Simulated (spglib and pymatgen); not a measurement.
## Rb₃SbS₃: a form to analyse

Consider the following.

```
Rb3SbS3
1.0
    9.89317     0.00000     0.00000
    0.00000     9.89317     0.00000
    0.00000     0.00000     9.89317
Rb Sb S
12 4 12
Cartesian
  4.36299   9.30957   5.53018
  0.58360   0.58360   0.58360
  9.30957   5.53018   4.36299
  5.53018   4.36299   9.30957
  9.26881   4.32223   0.62436
  5.57094   5.57094   5.57094
  4.32223   0.62436   9.26881
  0.62436   9.26881   4.32223
  6.70935   1.76277   3.18382
  8.13040   8.13040   8.13040
  1.76277   3.18382   6.70935
  3.18382   6.70935   1.76277
  2.20855   7.15514   7.68462
  2.73803   2.73803   2.73803
  7.15514   7.68462   2.20855
  7.68462   2.20855   7.15514
  1.53077   9.48824   7.47607
  3.41581   0.40493   2.52949
  6.47736   5.35151   2.41710
  8.36240   4.54166   7.36368
  7.47607   1.53077   9.48824
  2.52949   3.41581   0.40493
  2.41710   6.47736   5.35151
  7.36368   8.36240   4.54166
  9.48824   7.47607   1.53077
  0.40493   2.52949   3.41581
  5.35151   2.41710   6.47736
  4.54166   7.36368   8.36240
```

Q: Determine the space group and list the independent atoms.

A: Cubic, point group 23, Pearson symbol cP28; the primitive cell holds 28 atoms. Sites, in one of the equivalent choices of origin:

Space group P2₁3 (No. 198); a = 9.893 Å, b = 9.893 Å, c = 9.893 Å, α = 90.00°, β = 90.00°, γ = 90.00°

```
atom  site  symmetry       x       y       z
----  ----  --------  ------  ------  ------
Rb      4a       .3.  0.0590  0.0590  0.0590
Rb      4a       .3.  0.5631  0.5631  0.5631
Rb      4a       .3.  0.8218  0.8218  0.8218
Sb      4a       .3.  0.2768  0.2768  0.2768
S      12b         1  0.0409  0.2557  0.3453
```

Coordinates from mp-1193319 of the Materials Project (computed, not measured). By spglib and pymatgen, symprec 0.01 Å.
